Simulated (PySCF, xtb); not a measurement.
C3H6O2Si, SMILES C[C@H]1O[SiH2]C1=O.

GFN2-xTB run with xtb at its own geometry gives an orbital gap of 2.46 eV and a dipole moment of 1.78 D.

Geometry optimised at PBE0-D3(BJ)/def2-SVP. The structure was generated by enumeration; whether it is a known compound was not checked.

Q: What does PySCF with PBE/def2-TZVP give? (Estimate from the structure and the level; the computed values follow.)

A: gap 2.86 eV (levels -5.61 and -2.75 eV), dipole 0.93 D.
